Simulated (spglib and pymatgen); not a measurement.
Space group Pmmn, origin choice 1 (No. 59); a = 3.155 Å, b = 4.397 Å, c = 3.097 Å, α = 90.00°, β = 90.00°, γ = 90.00°

```tsv
atom	site	symmetry	x	y	z
Mn	2b	mm2	0.0000	0.5000	0.2717
O	2a	mm2	0.0000	0.0000	0.2362
```

Question: How many optical modes are there at Γ, of which symmetry, and which show in IR and Raman spectra?

Answer: Point group mmm, 4 atoms in the primitive cell, 12 modes. Γ = 2Ag + 2B2g + 2B3g + 2B1u + 2B2u + 2B3u. Acoustic: B1u + B2u + B3u. IR active: B1u + B2u + B3u. Raman active: 2Ag + 2B2g + 2B3g. Silent: none. (Labels as in phonopy's character tables, standard setting.)

Coordinates from mp-1232659 of the Materials Project (computed, not measured). By spglib and pymatgen, symprec 0.01 Å.
